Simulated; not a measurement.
# Quick settings and what they miss: LaCl₃ (P1, 8 atoms in the cell)

Self-consistent single point.

```
LaCl3
1.0
    7.54401     0.00000     0.00000
   -3.77201     6.53330     0.00000
    0.00000     0.00000     4.37168
La Cl
2 6
Direct
  0.66469   0.33401   0.75727
  0.33530   0.66786   0.24679
  0.61427   0.69862   0.74413
  0.38868   0.30113   0.24855
  0.91475   0.61180   0.25063
  0.08295   0.38614   0.75206
  0.30397   0.91346   0.75129
  0.69539   0.08697   0.24927
```

Computed with PBEsol, default PAW files made with PBE (plane waves).

Base settings: basis.ecutwfc = 420 eV; kpoints.mp_grid.grid = 4 4 6; kpoints.mp_grid.shift = 0.5 0.5 0.5; hamiltonian.xc = pbesol; hamiltonian.pseudopotentials = {kind: paw} (the program's default PAW files); scf.occupations.method = gaussian; scf.occupations.width = 0.05 eV.

Tight run (finer mesh or higher cutoff; not a proven limit): basis.ecutwfc: 420 eV → 590 eV; kpoints.mp_grid.grid: 4 4 6 → 6 6 9; scf.convergence.dr2_threshold: default (1e-07 eV) → 1e-09 eV. It gave top of the valence band (on the code's own zero) 3.90 eV; gap on the k-point mesh 3.71 eV; pressure -2.17 GPa; largest force (vector length) 0.260 eV/Å.

Quick runs, as changes from the base:
- A: the base itself
- B: basis.ecutwfc: 420 eV → 295 eV; kpoints.mp_grid.grid: 4 4 6 → 4 4 4
- C: basis.ecutwfc: 420 eV → 250 eV; kpoints.mp_grid.grid: 4 4 6 → 6 6 6; scf.convergence.dr2_threshold: default (1e-07 eV) → 0.0001 eV
- D: basis.ecutwfc: 420 eV → 210 eV; kpoints.mp_grid.grid: 4 4 6 → 4 4 4

Dashes: time of B, D, under 30 s.

Gaps are read on each run's own mesh, which may miss the band edges.

The count of work is k-points × plane waves × bands × iterations; it is no time. Core times come from one kind of shared machine and are given to one figure; runs under 30 s give none.

Pressures in the table are the program's without its Pulay estimate, at a fixed set of plane waves; the tight run's value above holds the estimate.

The starting cell comes from a database of computed structures (which also holds hypothetical and non-ambient phases and stackings), without a prior relaxation at this level. Its atoms were displaced at random from the sites of space group no. 176. The shifted mesh does not hold Γ, so a gap read on it misses any band edge there.

| run | energy less tight (meV/atom) | pressure less tight (GPa) | largest miss in a force vector (eV/Å) | gap on the mesh less tight (eV) | count of work / tight | core time / tight (rough) |
|---|---|---|---|---|---|---|
| A | 0.2 | 0.00 | 0.000 | 0.034 | 0.14 | 0.2 |
| B | 23.1 | -1.06 | 0.003 | 0.072 | 0.046 | – |
| C | 116.1 | -3.77 | 0.005 | 0.179 | 0.12 | 0.2 |
| D | 398.3 | -9.30 | 0.059 | 0.673 | 0.028 | – |

Among the runs at the tight run's level, the energy misses run from 0.2 to 398.3 meV/atom.

Left out of this page: 3 runs of the series outside the window shown, repeating another row's setting, or not comparable.

Keys are those of the program.
